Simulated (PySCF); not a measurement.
Gas-phase reaction: 2 Sn₂O₂ + 2 S₂O = 4 SnS + 3 O₂

Computed with PySCF (xtb for GFN2) and rigid-rotor harmonic-oscillator thermochemistry at 1 bar. † marks an energy on the PBE0/def2-TZVP geometry and frequencies; other levels use their own. MP2 freezes the core. Open shells (unrestricted): O₂ (multiplicity 3); the rest are closed-shell singlets. GFN2 has no spin-polarisation term. Sn: scalar-relativistic def2 core potential, no spin-orbit coupling. Sn₂O₂: computed as isolated molecules; such fragments, hydroxides, amides, oligomers or adducts are transient or little studied in the gas. MP2 isn't extrapolated to the basis-set limit; its ΔH°(298 K) is 767.5 kJ in def2-SVP and 1111.2 kJ in def2-TZVPP. The harmonic model lacks anharmonicity and excited electronic states, which grow with temperature; levels with a mode under 35 cm⁻¹ are left out.

```json
[
 {"level": "GFN2-xTB", "ΔE electronic, kJ": "1574", "ΔH°(298 K), kJ": "1574", "ΔS°(298 K), J/K": "401", "ΔG°(600 K), kJ": "1336"},
 {"level": "HF/def2-TZVP†", "ΔE electronic, kJ": "575", "ΔH°(298 K), kJ": "569", "ΔS°(298 K), J/K": "427", "ΔG°(600 K), kJ": "314"},
 {"level": "M06-2X/def2-TZVP†", "ΔE electronic, kJ": "1032", "ΔH°(298 K), kJ": "1026", "ΔS°(298 K), J/K": "427", "ΔG°(600 K), kJ": "770"},
 {"level": "MP2/def2-SVP†", "ΔE electronic, kJ": "773", "ΔH°(298 K), kJ": "767", "ΔS°(298 K), J/K": "427", "ΔG°(600 K), kJ": "512"},
 {"level": "MP2/def2-TZVPP†", "ΔE electronic, kJ": "1117", "ΔH°(298 K), kJ": "1111", "ΔS°(298 K), J/K": "427", "ΔG°(600 K), kJ": "856"},
 {"level": "PBE/def2-SVP", "ΔE electronic, kJ": "742", "ΔH°(298 K), kJ": "737", "ΔS°(298 K), J/K": "417", "ΔG°(600 K), kJ": "489"},
 {"level": "PBE/def2-TZVP†", "ΔE electronic, kJ": "961", "ΔH°(298 K), kJ": "956", "ΔS°(298 K), J/K": "427", "ΔG°(600 K), kJ": "700"},
 {"level": "PBE0/def2-QZVP†", "ΔE electronic, kJ": "950", "ΔH°(298 K), kJ": "944", "ΔS°(298 K), J/K": "427", "ΔG°(600 K), kJ": "688"},
 {"level": "PBE0/def2-SVP†", "ΔE electronic, kJ": "655", "ΔH°(298 K), kJ": "649", "ΔS°(298 K), J/K": "427", "ΔG°(600 K), kJ": "394"},
 {"level": "r2SCAN/def2-TZVP†", "ΔE electronic, kJ": "976", "ΔH°(298 K), kJ": "970", "ΔS°(298 K), J/K": "427", "ΔG°(600 K), kJ": "715"},
 {"level": "ωB97X-V/def2-TZVP†", "ΔE electronic, kJ": "976", "ΔH°(298 K), kJ": "971", "ΔS°(298 K), J/K": "427", "ΔG°(600 K), kJ": "715"}
]
```
ΔH° is lowest at HF/def2-TZVP† and highest at GFN2-xTB. No reference value is set beside these.
